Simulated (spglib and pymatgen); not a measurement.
Space group I-43d (No. 220); a = 9.080 Å, b = 9.080 Å, c = 9.080 Å, α = 90.00°, β = 90.00°, γ = 90.00°

```json
[
 {"atom": "Er", "site": "16c", "symmetry": ".3.", "x": "0.0723", "y": "0.0723", "z": "0.0723"},
 {"atom": "Sb", "site": "12a", "symmetry": "-4..", "x": "0.0000", "y": "0.2500", "z": "0.3750"}
]
```

Q: Compute the powder pattern for Cu Kα radiation (λ = 1.54184 Å).

A: Simulated powder pattern, Cu Kα, λ = 1.54184 Å (kinematic, ideal powder, no thermal factors, no anomalous dispersion; the 30 strongest lines at most, above 1 %, up to 2θ = 90°):

```
2θ (°)  I/Imax (%)          hkl
------  ----------  -----------
24.01          5.8        (211)
27.79          4.7        (220)
31.15          100        (310)
37.04           69        (321)
44.63          8.7        (420)
46.93          7.7        (332)
49.16           20        (422)
51.31           25  (431)+(510)
55.42          1.1        (521)
59.35          1.7        (530)
63.12           25  (532)+(611)
64.95           12        (620)
66.77           15        (541)
70.32          4.7        (631)
72.06          6.3        (444)
73.79          2.7  (543)+(710)
75.50          1.8        (640)
77.20           14  (721)+(552)
78.89          5.1        (642)
83.91          5.4  (732)+(651)
87.22          1.2        (741)
```

The structure is the DFT-relaxed one (GGA, GGA+U or r2SCAN) of Materials Project entry mp-12052. (spglib and pymatgen; tolerance 0.01 Å.)
